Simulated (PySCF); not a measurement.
Gas-phase reaction: GeH2F2 + 4 F = GeF4 + 2 HF

Energies from PySCF, thermal terms from the rigid-rotor harmonic-oscillator model, ideal gas at 1 bar. † marks an energy on the PBE0/def2-TZVP geometry and frequencies; other levels use their own. MP2 freezes the core. Open shells (unrestricted): F (multiplicity 2, electronic degeneracy 6); the rest are closed-shell singlets. Spin-orbit splitting is ignored; it lowers the true energy and changes the entropy of F. Ge: all electrons, no relativistic terms. GeH2F2: computed as isolated molecules; such fragments, hydroxides, amides, oligomers or adducts are transient or little studied in the gas. MP2 isn't extrapolated to the basis-set limit; its ΔH°(298 K) is -1463.5 kJ in def2-SVP and -1578.3 kJ in def2-TZVPP. The harmonic model lacks anharmonicity and excited electronic states, which grow with temperature; levels with a mode under 35 cm⁻¹ are left out.

ΔH° and ΔS° at 298 K: MP2/def2-TZVPP† -1578 kJ, -269 J/K; PBE0/def2-QZVP† -1454 kJ, -269 J/K; PBE0/def2-TZVP -1435 kJ, -269 J/K; LDA/def2-TZVP† -1778 kJ, -269 J/K.

Problem. With the heat capacities included, give log10 K (1 bar) at 600, 800, 1400, 1600, 1800 K from MP2/def2-TZVPP†, PBE0/def2-QZVP†, PBE0/def2-TZVP, LDA/def2-TZVP†.

Solution. 
```json
[
 {"T (K)": "600", "MP2/def2-TZVPP†": "123.3", "PBE0/def2-QZVP†": "112.5", "PBE0/def2-TZVP": "110.8", "LDA/def2-TZVP†": "140.7"},
 {"T (K)": "800", "MP2/def2-TZVPP†": "88.9", "PBE0/def2-QZVP†": "80.8", "PBE0/def2-TZVP": "79.5", "LDA/def2-TZVP†": "101.9"},
 {"T (K)": "1400", "MP2/def2-TZVPP†": "44.5", "PBE0/def2-QZVP†": "39.9", "PBE0/def2-TZVP": "39.2", "LDA/def2-TZVP†": "52.0"},
 {"T (K)": "1600", "MP2/def2-TZVPP†": "37.1", "PBE0/def2-QZVP†": "33.1", "PBE0/def2-TZVP": "32.4", "LDA/def2-TZVP†": "43.6"},
 {"T (K)": "1800", "MP2/def2-TZVPP†": "31.3", "PBE0/def2-QZVP†": "27.7", "PBE0/def2-TZVP": "27.2", "LDA/def2-TZVP†": "37.1"}
]
```
